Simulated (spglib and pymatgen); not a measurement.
## NdMgGa: a form to analyse

This cell was written in a non-standard basis with a shifted origin.

```cif
data_Ga3Mg3Nd3
_chemical_formula_sum 'Ga3 Mg3 Nd3'
_space_group_name_H-M_alt 'P 1'
_space_group_IT_number 1
_cell_length_a 7.44179
_cell_length_b 4.53936
_cell_length_c 7.44179
_cell_angle_alpha 90.000
_cell_angle_beta 60.000
_cell_angle_gamma 90.000
loop_
_space_group_symop_operation_xyz
  'x, y, z'
loop_
_atom_site_label
_atom_site_type_symbol
_atom_site_fract_x
_atom_site_fract_y
_atom_site_fract_z
_atom_site_occupancy
Ga1 Ga 0.22103 0.84455 0.89261 1
Ga2 Ga 0.55436 0.34455 0.22594 1
Ga3 Ga 0.88769 0.84455 0.55928 1
Mg1 Mg 0.79707 0.84455 0.98323 1
Mg2 Mg 0.31165 0.84455 0.22594 1
Mg3 Mg 0.55436 0.84455 0.46865 1
Nd1 Nd 0.55436 0.34455 0.80266 1
Nd2 Nd 0.13108 0.34455 0.64922 1
Nd3 Nd 0.97764 0.34455 0.22594 1
```

Q: What is the symmetry of this crystal? Give space group, standard cell and sites.

A: Hexagonal, point group -6m2, Pearson symbol hP9; the primitive cell holds 9 atoms. Sites, in one of the equivalent choices of origin:

Space group P-62m (No. 189); a = b = 7.4418 Å, c = 4.5394 Å, α = β = 90.00°, γ = 120.00°

| atom | site | symmetry | x | y | z |
|---|---|---|---|---|---|
| Nd | 3f | m2m | 0.0000 | 0.4233 | 0.0000 |
| Mg | 3g | m2m | 0.2427 | 0.2427 | 0.5000 |
| Ga | 2d | -6.. | 0.3333 | 0.6667 | 0.5000 |
| Ga | 1a | -62m | 0.0000 | 0.0000 | 0.0000 |

Structure: Materials Project mp-11155, relaxed with DFT. By spglib and pymatgen, symprec 0.01 Å.
